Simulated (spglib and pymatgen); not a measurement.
## Yb2B6Ru in Pbam

Space group Pbam (No. 55); a = 9.040 Å, b = 11.334 Å, c = 3.700 Å, α = 90.00°, β = 90.00°, γ = 90.00°

```
atom  site  symmetry       x       y       z
----  ----  --------  ------  ------  ------
Yb      4g       ..m  0.3278  0.4134  0.0000
Yb      4g       ..m  0.4446  0.1321  0.0000
B       4h       ..m  0.0549  0.0669  0.5000
B       4h       ..m  0.2517  0.0811  0.5000
B       4h       ..m  0.2957  0.2362  0.5000
B       4h       ..m  0.1343  0.3150  0.5000
B       4h       ..m  0.4841  0.2886  0.5000
B       4h       ..m  0.0962  0.4741  0.5000
Ru      4g       ..m  0.1430  0.1801  0.0000
```

**Question.** Expand the sites to the full conventional cell.

**Answer.** 36 atoms, in fractional coordinates:

```json
[
 {"atom": "Yb", "x": "0.1722", "y": "0.9134", "z": "0.0000"},
 {"atom": "Yb", "x": "0.3278", "y": "0.4134", "z": "0.0000"},
 {"atom": "Yb", "x": "0.6722", "y": "0.5866", "z": "0.0000"},
 {"atom": "Yb", "x": "0.8278", "y": "0.0866", "z": "0.0000"},
 {"atom": "Yb", "x": "0.0554", "y": "0.6321", "z": "0.0000"},
 {"atom": "Yb", "x": "0.4446", "y": "0.1321", "z": "0.0000"},
 {"atom": "Yb", "x": "0.5554", "y": "0.8679", "z": "0.0000"},
 {"atom": "Yb", "x": "0.9446", "y": "0.3679", "z": "0.0000"},
 {"atom": "B", "x": "0.0549", "y": "0.0669", "z": "0.5000"},
 {"atom": "B", "x": "0.4451", "y": "0.5669", "z": "0.5000"},
 {"atom": "B", "x": "0.5549", "y": "0.4331", "z": "0.5000"},
 {"atom": "B", "x": "0.9451", "y": "0.9331", "z": "0.5000"},
 {"atom": "B", "x": "0.2483", "y": "0.5811", "z": "0.5000"},
 {"atom": "B", "x": "0.2517", "y": "0.0811", "z": "0.5000"},
 {"atom": "B", "x": "0.7483", "y": "0.9189", "z": "0.5000"},
 {"atom": "B", "x": "0.7517", "y": "0.4189", "z": "0.5000"},
 {"atom": "B", "x": "0.2043", "y": "0.7362", "z": "0.5000"},
 {"atom": "B", "x": "0.2957", "y": "0.2362", "z": "0.5000"},
 {"atom": "B", "x": "0.7043", "y": "0.7638", "z": "0.5000"},
 {"atom": "B", "x": "0.7957", "y": "0.2638", "z": "0.5000"},
 {"atom": "B", "x": "0.1343", "y": "0.3150", "z": "0.5000"},
 {"atom": "B", "x": "0.3657", "y": "0.8150", "z": "0.5000"},
 {"atom": "B", "x": "0.6343", "y": "0.1850", "z": "0.5000"},
 {"atom": "B", "x": "0.8657", "y": "0.6850", "z": "0.5000"},
 {"atom": "B", "x": "0.0159", "y": "0.7886", "z": "0.5000"},
 {"atom": "B", "x": "0.4841", "y": "0.2886", "z": "0.5000"},
 {"atom": "B", "x": "0.5159", "y": "0.7114", "z": "0.5000"},
 {"atom": "B", "x": "0.9841", "y": "0.2114", "z": "0.5000"},
 {"atom": "B", "x": "0.0962", "y": "0.4741", "z": "0.5000"},
 {"atom": "B", "x": "0.4038", "y": "0.9741", "z": "0.5000"},
 {"atom": "B", "x": "0.5962", "y": "0.0259", "z": "0.5000"},
 {"atom": "B", "x": "0.9038", "y": "0.5259", "z": "0.5000"},
 {"atom": "Ru", "x": "0.1430", "y": "0.1801", "z": "0.0000"},
 {"atom": "Ru", "x": "0.3570", "y": "0.6801", "z": "0.0000"},
 {"atom": "Ru", "x": "0.6430", "y": "0.3199", "z": "0.0000"},
 {"atom": "Ru", "x": "0.8570", "y": "0.8199", "z": "0.0000"}
]
```

Structure: Materials Project mp-1200067, relaxed with DFT. By spglib and pymatgen, symprec 0.01 Å.
